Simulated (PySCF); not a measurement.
Gas-phase reaction: 3 HCl + 5 HBNH = B₃N₃Cl₃H₃ + 2 BH₂ + 2 NH₃

Method: PySCF energies plus ideal-gas RRHO corrections (1 bar). S°(298 K) at PBE0/def2-TZVP differs from the NASA 1993 table for BH₂ (+14 J/mol/K); whether the harmonic model or the table's entry is off was not settled. † marks an energy on the PBE0/def2-TZVP geometry and frequencies; other levels use their own. 6-31G* has spherical d functions here. Open shells (unrestricted): BH₂ (multiplicity 2); the rest are closed-shell singlets. B3LYP is the form with VWN-RPA correlation. HBNH: computed as isolated molecules; such fragments, hydroxides, amides, oligomers or adducts are transient or little studied in the gas. The harmonic model lacks anharmonicity and excited electronic states, which grow with temperature; levels with a mode under 35 cm⁻¹ are left out. Soft modes under 120 cm⁻¹ make the harmonic entropy rough for B₃N₃Cl₃H₃.

```tsv
level	ΔE electronic, kJ	ΔH°(298 K), kJ	ΔS°(298 K), J/K	ΔG°(600 K), kJ
B3LYP/6-31G*	-491	-448	-455	-171
BLYP/def2-TZVP†	-316	-272	-456	5
HF/def2-TZVP†	-592	-548	-456	-270
M06-2X/def2-TZVP†	-492	-448	-456	-170
PBE/def2-SVP	-488	-449	-450	-175
PBE0/def2-TZVP	-528	-485	-456	-207
LDA/def2-TZVP†	-541	-498	-456	-220
```
ΔH° is lowest at HF/def2-TZVP† and highest at BLYP/def2-TZVP†. No reference value is set beside these.
